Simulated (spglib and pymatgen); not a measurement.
```cif
data_Ge4Na4O16Yb4
_chemical_formula_sum 'Na4 Yb4 Ge4 O16'
_space_group_name_H-M_alt 'Pnma'
_space_group_IT_number 62
_space_group_name_Hall '-P 2ac 2n'
_cell_length_a 11.58707
_cell_length_b 6.54027
_cell_length_c 5.42042
_cell_angle_alpha 90.000
_cell_angle_beta 90.000
_cell_angle_gamma 90.000
loop_
_atom_site_label
_atom_site_type_symbol
_atom_site_symmetry_multiplicity
_atom_site_Wyckoff_symbol
_atom_site_fract_x
_atom_site_fract_y
_atom_site_fract_z
_atom_site_occupancy
Na1 Na 4 b 0.00000 0.00000 0.50000 1
Yb1 Yb 4 c 0.22582 0.25000 0.00454 1
Ge1 Ge 4 c 0.39956 0.25000 0.44835 1
O1 O 4 c 0.10761 0.75000 0.27037 1
O2 O 8 d 0.33068 0.04050 0.29548 1
O3 O 4 c 0.04213 0.25000 0.17792 1
```

Task: Treat the ions as point charges Na +1, Yb +3, Ge +4, O -2: what are the Madelung potentials and the lattice sum per formula unit?

Result: Ewald energy -236.23 eV per NaYbGeO4 (-22793 kJ/mol). Potentials: Na (4b) -13.84 V, Yb (4c) -29.07 V, Ge (4c) -43.84 V, O (4c at 0.108, 0.750, 0.270) 24.35 V, O (8d) 25.07 V, O (4c at 0.042, 0.250, 0.178) 23.54 V (zero of potential: the cell average). This is the point-charge term alone, without repulsion, polarisation or covalency.

Coordinates from mp-542295 of the Materials Project (computed, not measured). Analysis: spglib and pymatgen, 0.01 Å.
